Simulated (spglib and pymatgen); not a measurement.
Space group P-4m2 (No. 115); a = 4.447 Å, b = 4.447 Å, c = 10.198 Å, α = 90.00°, β = 90.00°, γ = 90.00°

| atom | site | symmetry | x | y | z |
|---|---|---|---|---|---|
| La | 2g | 2mm. | 0.0000 | 0.5000 | 0.2500 |
| Ge | 2g | 2mm. | 0.5000 | 0.0000 | 0.1249 |
| Ge | 2g | 2mm. | 0.5000 | 0.0000 | 0.3755 |
| Pd | 1d | -4m2 | 0.0000 | 0.0000 | 0.5000 |
| Pd | 1a | -4m2 | 0.0000 | 0.0000 | 0.0000 |
| Pd | 1c | -4m2 | 0.5000 | 0.5000 | 0.5000 |
| Pt | 1b | -4m2 | 0.5000 | 0.5000 | 0.0000 |

Question: What layers does a cut along (110) meet, and what is the surface unit cell?

Answer: Surface mesh 6.289 Å × 10.198 Å, angle 90.0°, area 64.13 Å². The stacking repeats (up to a lateral shift) every 3.144 Å. Layers (atoms within 0.1 Å grouped), per mesh:

```json
[
 {"layer": "1", "height (Å)": "0.00", "atoms": "Ge4 La2", "gap to next (Å)": "1.57"},
 {"layer": "2", "height (Å)": "1.57", "atoms": "Pd3 Pt", "gap to next (Å)": "1.57"}
]
```

Coordinates from mp-1223497 of the Materials Project (computed, not measured). (spglib and pymatgen; tolerance 0.01 Å.)
